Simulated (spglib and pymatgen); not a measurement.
```cif
data_Fe64Nb24Si28
_chemical_formula_sum 'Nb24 Fe64 Si28'
_space_group_name_H-M_alt 'Fm-3m'
_space_group_IT_number 225
_space_group_name_Hall '-F 4 2 3'
_cell_length_a 11.15248
_cell_length_b 11.15248
_cell_length_c 11.15248
_cell_angle_alpha 90.000
_cell_angle_beta 90.000
_cell_angle_gamma 90.000
loop_
_atom_site_label
_atom_site_type_symbol
_atom_site_symmetry_multiplicity
_atom_site_Wyckoff_symbol
_atom_site_fract_x
_atom_site_fract_y
_atom_site_fract_z
_atom_site_occupancy
Nb1 Nb 24 e 0.00000 0.00000 0.20702 1
Fe1 Fe 32 f 0.37965 0.37965 0.37965 1
Fe2 Fe 32 f 0.17434 0.17434 0.17434 1
Si1 Si 24 d 0.00000 0.25000 0.25000 1
Si2 Si 4 b 0.50000 0.50000 0.50000 1
```

Question: Compute the powder pattern for Cu Kα radiation (λ = 1.54184 Å).

Answer: Simulated powder pattern, Cu Kα, λ = 1.54184 Å (kinematic, ideal powder, no thermal factors, no anomalous dispersion; the 30 strongest lines at most, above 1 %, up to 2θ = 90°):

```
2θ (°)  d (Å)  I/Imax (%)             hkl
------  -----  ----------  --------------
15.89   5.576         2.7           (200)
27.71   3.219          32           (222)
35.07   2.559          12           (331)
36.01   2.494         7.4           (420)
39.59   2.276          25           (422)
42.10   2.146         100     (511)+(333)
46.04   1.971          94           (440)
48.28   1.885          17           (531)
49.01   1.859          18     (600)+(442)
51.85   1.763         7.3           (620)
53.91   1.701          12           (533)
59.16   1.562         9.6     (551)+(711)
59.80   1.547         2.8           (640)
64.14   1.452         7.4     (731)+(553)
67.15   1.394         3.9           (800)
68.92   1.362          12           (733)
69.50   1.352         1.4     (644)+(820)
71.82   1.314          21     (822)+(660)
73.55   1.288          14     (555)+(751)
74.12   1.279         1.2           (662)
78.07   1.224         7.9     (753)+(911)
78.62   1.217         5.8           (842)
82.51   1.169         7.5           (931)
85.26   1.138          11           (844)
86.91   1.121          18     (933)+(771)
87.46   1.115         5.3  (860)+(10 0 0)
89.65   1.094         1.4  (10 2 0)+(862)
```

The structure is the DFT-relaxed one (GGA, GGA+U or r2SCAN) of Materials Project entry mp-542995. Analysis: spglib and pymatgen, 0.01 Å.
